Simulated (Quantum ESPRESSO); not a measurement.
Field gradients of Rb3BiCl6 from a PBE PAW density (pw.x of a modified build of Quantum ESPRESSO, JTH datasets) with the all-electron reconstruction of Petrilli and co-workers. The input of pw.x:

```
&CONTROL
  calculation = 'scf'
  prefix = 'x'
  pseudo_dir = './pseudo'
  outdir = './out'
  tprnfor = .true.
/
&SYSTEM
  ibrav = 0
  nat = 10
  ntyp = 3
  ecutwfc = 50
  ecutrho = 200
  occupations = 'fixed'
  nbnd = 46
/
&ELECTRONS
  conv_thr = 1e-11
/
ATOMIC_SPECIES
Rb 85.468 Rb.GGA_PBE-JTH.UPF
Bi 208.980 Bi.GGA_PBE-JTH.UPF
Cl 35.450 Cl.GGA_PBE-JTH.UPF
CELL_PARAMETERS angstrom
   -0.000000000000     5.694291900000     5.866846200000
    5.694291900000    -0.000000000000     5.866846200000
    5.694291900000     5.694291900000     0.000000000000
ATOMIC_POSITIONS crystal
Rb     0.750000000000     0.750000000000     0.750000000000
Rb     0.250000000000     0.250000000000     0.250000000000
Rb     0.500000000000     0.500000000000     0.500000000000
Bi     0.000000000000     0.000000000000     0.000000000000
Cl     0.764277275200     0.235722724800     0.235722724800
Cl     0.235722724800     0.764277275200     0.764277275200
Cl     0.235722724800     0.764277275200     0.235722724800
Cl     0.764277275200     0.235722724800     0.764277275200
Cl     0.232552544700     0.232552544700     0.767447455300
Cl     0.767447455300     0.767447455300     0.232552544700
K_POINTS automatic
4 4 4 0 0 0
```
The cell was made here from a computed Materials Project entry: strained by +2 % along the cube axis and by -1 % across it, atoms relaxed (PBE without dispersion, pw.x of Quantum ESPRESSO, symmetry kept). The parent is Rb3BiCl6 in Fm-3m; whether this form has been observed was not checked. Stability against distortions was not tested.

Vzz is the sum of three terms, each taken along its main axis: the smooth valence density, the ions (nucleus and frozen core) with the augmentation charges of all other spheres, and the all-electron minus smooth density in the atom's own sphere. The split hangs on the datasets.  Cores are frozen. Against all-electron runs on small test molecules, this scheme's |Vzz| missed by −3 to −9 % on Cl. Rb, Bi had no test against all-electron runs. Spin–orbit coupling is left out, a limit on Bi.

| site | smooth valence density | ions and other spheres | own sphere | Vzz (a.u.) |
|---|---|---|---|---|
| Rb2 (atom 3) | 0.028 | -0.023 | (withheld) | (withheld) |
| Bi (atom 4) | 0.015 | -0.014 | (withheld) | (withheld) |
| Cl1 (atoms 5, 6, 7, 8) | -0.131 | 0.191 | (withheld) | (withheld) |
| Cl2 (atoms 9, 10) | -0.107 | 0.170 | (withheld) | (withheld) |

Problem. Complete the blanks.

Solution. 
- Rb2 (atom 3), own sphere: 0.192
- Rb2 (atom 3), Vzz (a.u.): 0.197
- Bi (atom 4), own sphere: 0.503
- Bi (atom 4), Vzz (a.u.): 0.505
- Cl1 (atoms 5, 6, 7, 8), own sphere: 0.735
- Cl1 (atoms 5, 6, 7, 8), Vzz (a.u.): 0.795
- Cl2 (atoms 9, 10), own sphere: 0.771
- Cl2 (atoms 9, 10), Vzz (a.u.): 0.834
